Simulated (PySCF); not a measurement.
Gas-phase reaction: 2 GaCl3 + F2 = 2 GaF + 3 Cl2

Energies from PySCF, thermal terms from the rigid-rotor harmonic-oscillator model, ideal gas at 1 bar. † marks an energy on the PBE0/def2-TZVP geometry and frequencies. MP2 freezes the core. All species are closed-shell singlets. Ga: all electrons, no relativistic terms. MP2 isn't extrapolated to the basis-set limit; its ΔH°(298 K) is 592.5 kJ in def2-SVP and 505.9 kJ in def2-TZVPP. The harmonic model lacks anharmonicity and excited electronic states, which grow with temperature; levels with a mode under 35 cm⁻¹ are left out.

ΔH° and ΔS° at 298 K: HF/def2-TZVP† 471 kJ, 271 J/K; MP2/def2-SVP† 593 kJ, 271 J/K; MP2/def2-TZVPP† 506 kJ, 271 J/K; r2SCAN/def2-TZVP† 476 kJ, 271 J/K; LDA/def2-TZVP† 430 kJ, 271 J/K.

Problem. With the heat capacities included, give log10 K (1 bar) at 600, 1000, 1800, 2000, 2500 K from HF/def2-TZVP†, MP2/def2-SVP†, MP2/def2-TZVPP†, r2SCAN/def2-TZVP†, LDA/def2-TZVP†.

Solution. 
```json
[
 {"T (K)": "600", "HF/def2-TZVP†": "-27.0", "MP2/def2-SVP†": "-37.6", "MP2/def2-TZVPP†": "-30.0", "r2SCAN/def2-TZVP†": "-27.5", "LDA/def2-TZVP†": "-23.4"},
 {"T (K)": "1000", "HF/def2-TZVP†": "-10.9", "MP2/def2-SVP†": "-17.2", "MP2/def2-TZVPP†": "-12.7", "r2SCAN/def2-TZVP†": "-11.1", "LDA/def2-TZVP†": "-8.7"},
 {"T (K)": "1800", "HF/def2-TZVP†": "-0.3", "MP2/def2-SVP†": "-3.8", "MP2/def2-TZVPP†": "-1.3", "r2SCAN/def2-TZVP†": "-0.4", "LDA/def2-TZVP†": "0.9"},
 {"T (K)": "2000", "HF/def2-TZVP†": "1.0", "MP2/def2-SVP†": "-2.1", "MP2/def2-TZVPP†": "0.1", "r2SCAN/def2-TZVP†": "0.9", "LDA/def2-TZVP†": "2.1"},
 {"T (K)": "2500", "HF/def2-TZVP†": "3.3", "MP2/def2-SVP†": "0.8", "MP2/def2-TZVPP†": "2.6", "r2SCAN/def2-TZVP†": "3.2", "LDA/def2-TZVP†": "4.2"}
]
```
